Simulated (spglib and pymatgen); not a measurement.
Data:

```
Tb2B4C
1.0
   -1.64148     3.29301     3.80601
    1.64148    -3.29301     3.80601
    1.64148     3.29301    -3.80601
Tb B C
2 4 1
Direct
  0.23368   0.73368   0.50000
  0.76632   0.26632   0.50000
  0.63415   0.50000   0.13415
  0.36585   0.50000   0.86585
  0.22636   0.00000   0.22636
  0.77364   0.00000   0.77364
  0.00000   0.00000   0.00000
```

Reduce this cell to its standard setting and name the space group.

Orthorhombic, point group mmm, Pearson symbol oI14; the primitive cell holds 7 atoms. Sites, in one of the equivalent choices of origin:

Space group Immm (No. 71); a = 3.2830 Å, b = 6.5860 Å, c = 7.6120 Å, α = 90.00°, β = 90.00°, γ = 90.00°

```tsv
atom	site	symmetry	x	y	z
Tb	4j	mm2	0.5000	0.0000	0.2337
B	4h	m2m	0.0000	0.1341	0.5000
B	4g	m2m	0.0000	0.2264	0.0000
C	2a	mmm	0.0000	0.0000	0.0000
```

Coordinates from mp-1025379 of the Materials Project (computed, not measured). By spglib and pymatgen, symprec 0.01 Å.
